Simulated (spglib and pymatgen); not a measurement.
**NaCO3 structure problem**

Space group P2₁/c (No. 14); a = 3.461 Å, b = 9.152 Å, c = 8.213 Å, α = 90.00°, β = 108.11°, γ = 90.00°

```
atom  site  symmetry       x       y       z
----  ----  --------  ------  ------  ------
Na      4e         1  0.5772  0.0008  0.2998
C       4e         1  0.8037  0.2273  0.0600
O       4e         1  0.8242  0.3650  0.0636
O       4e         1  0.0014  0.6442  0.3169
O       4e         1  0.4258  0.8418  0.0695
```

Task: List the spots of the zero-order Laue zone for the beam along [100].

Result: one of each Friedel pair, out to 0.44 1/Å (kinematic intensities, thin crystal, no double diffraction; above 0.5 % of the strongest):

```
hkl     g (1/Å)  d (Å)  I (%)
------  -------  -----  -----
011       0.168  5.939    2.5
0 1 -1    0.168  5.939    2.5
020       0.219  4.576    3.9
021       0.253  3.948    2.0
0 2 -1    0.253  3.948    2.0
002       0.256  3.903    4.1
012       0.279  3.590     48
0 1 -2    0.279  3.590     48
022       0.337  2.970    100
0 2 -2    0.337  2.970    100
031       0.352  2.841     43
0 3 -1    0.352  2.841     43
013       0.400  2.503    1.8
0 1 -3    0.400  2.503    1.8
040       0.437  2.288    7.2
```

Structure: Materials Project mp-727242, relaxed with DFT. Analysis: spglib and pymatgen, 0.01 Å.
